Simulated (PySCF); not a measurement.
Gas-phase reaction: C₂HF + 2 C₃H₈ = C₂H₅F + 3 C₂H₄

Energies from PySCF, thermal terms from the rigid-rotor harmonic-oscillator model, ideal gas at 1 bar. † marks an energy on the PBE0/def2-TZVP geometry and frequencies; other levels use their own. 6-31G* has spherical d functions here. All species are closed-shell singlets.

LDA/def2-TZVP† gives ΔH°(298 K) = 53 kJ.

What do PBE/def2-TZVP†, HF/6-31G*, r2SCAN/def2-TZVP† give?

PBE/def2-TZVP†: -1 kJ; HF/6-31G*: -16 kJ; r2SCAN/def2-TZVP†: -1 kJ. For scale, ΔH°(298 K) is 53 kJ at this level, -3 kJ at ωB97M-V/def2-TZVP†, and runs from -49 to 125 kJ over the 20 levels computed.
